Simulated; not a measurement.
Unnamed-code run on WSi2 (P1, 3 atoms in the cell): self-consistent single point.

Computed with PBE, PAW files (plane waves; the unnamed code).

The change in words: lattice scaled by 1.03; basis.ecutwfc: 420 eV → 250 eV. Reference geometry:
```
CELL_PARAMETERS angstrom
     -1.60500     1.60500     3.91500
      1.60500    -1.60500     3.91500
      1.60500     1.60500    -3.91500
ATOMIC_POSITIONS crystal
  Si 0.66829 0.68369 0.03630
  Si 0.32939 0.30651 0.94111
  W  0.00232 0.00981 0.02260
```

Reference input (self-consistent single point, DFT, PBE, plane waves, PAW files): basis.ecutwfc = 420 eV; kpoints.mp_grid.grid = 8 8 10; hamiltonian.xc = pbe; hamiltonian.pseudopotentials = {kind: paw} (the program's default PAW files); scf.occupations.method = methfessel_paxton; scf.occupations.width = 0.1 eV. This run's input differs from it in these lines:

Input for the unnamed code:
```diff
@@ -3,5 +3,5 @@
   lattice:
-    - [-1.605000, 1.605000, 3.915000]
-    - [1.605000, -1.605000, 3.915000]
-    - [1.605000, 1.605000, -3.915000]
+    - [-1.653150, 1.653150, 4.032450]
+    - [1.653150, -1.653150, 4.032450]
+    - [1.653150, 1.653150, -4.032450]
   atoms:
@@ -11,3 +11,3 @@
 basis:
-  ecutwfc: 420.0 eV
+  ecutwfc: 250.0 eV
 kpoints:
```

Output, abridged:

```
SCF iter   1: F=—  HF=-11658.208242 eV  |F-HF|=—  |Δ(HF+E_count)|=         —  Δρ=5.21e-2  dr2=1.37e0  ethr=3.10e-3  ⟨swp⟩=5.3  Hψ=27934  notcnv=0
all-band conjugate gradients solve this SCF's bands
preconditioner: auto → Kerker (q_TF=auto, 2.430 Å⁻¹)
SCF iter   2: F=—  HF=-11657.894272 eV  |F-HF|=—  |Δ(HF+E_count)|=   3.14e-1  S|Δr|=    0.00e0  Δρ=2.63e-2  dr2=2.62e-1  ethr=3.10e-3  ⟨swp⟩=2.8  Hψ=11246  notcnv=0
   [... lines left out ...]
SCF iter   5: F=—  HF=-11657.811484 eV  |F-HF|=—  |Δ(HF+E_count)|=   2.91e-5  S|Δr|=    0.00e0  Δρ=9.84e-5  dr2=5.62e-6  ethr=7.22e-7  ⟨swp⟩=2.5  Hψ=7110  notcnv=0  defer=1
SCF iter   6: F=—  HF=-11657.811470 eV  |F-HF|=—  |Δ(HF+E_count)|=   1.34e-5  S|Δr|=    0.00e0  Δρ=2.26e-5  dr2=2.64e-7  ethr=2.55e-8  ⟨swp⟩=2.3  Hψ=6571  notcnv=0  defer=1
SCF iter   7: F=-11657.811470 eV  HF=-11657.811470 eV  |F-HF|=8.68e-9  |Δ(HF+E_count)|=   1.55e-8  S|Δr|=    0.00e0  Δρ=3.88e-6  dr2=1.18e-8  ethr=4.55e-10  ⟨swp⟩=5.0  Hψ=20325  notcnv=0
SCF 1 converged in 7 iterations: F = -11657.811470 eV  dr2 = 1.18e-8
Stability not checked (fill_not_monotonic)
Free energy (F): -11657.811470 eV
Internal energy: -11657.811644 eV  (E = F + TS)
E sigma→0 (E₀):  -11657.811514 eV
Entropy (-TS):   0.000174 eV (0.058 meV/atom)
Fermi energy:    14.927751 eV
--- Forces (eV/Å), atoms counted from 1 ---
  atom   1  Si    -0.51030329    -0.21563003     0.78882794
  atom   2  Si     1.38787303     0.70467014    -1.66715418
  atom   3  W     -0.87757470    -0.48904186     0.87834117
--- Stress (GPa, compression-positive) ---
       -8.798876       2.091642      -2.339157
        2.091642      -7.885717      -1.219535
       -2.339157      -1.219535      -7.989985
  P = ⅓ Tr σ = -8.2249 GPa (-82.249 kbar)
  The stress holds the Pulay correction. Without it, at fixed plane waves, as pw.x and ABINIT print it: P = -17.7215 GPa
```

The run converged in 7 iterations. Against the reference run the free energy rises by 115 meV/atom, the pressure goes from 9.77 to -8.22 GPa and the largest force goes from 3.252 to 2.281 eV/Å.

The starting cell has typed, rounded lattice constants, without a prior relaxation at this level. Its atoms were displaced at random from the sites of space group no. 139. For this run, on top of that: lattice scaled by 1.03. Spin polarisation is off. Forces in this geometry exceed 1 eV/Å. The unnamed code's pressure includes its estimate of the finite-basis (Pulay) stress. Without the estimate this run gives -17.72 GPa. The cutoff lies below the one recommended for these files.
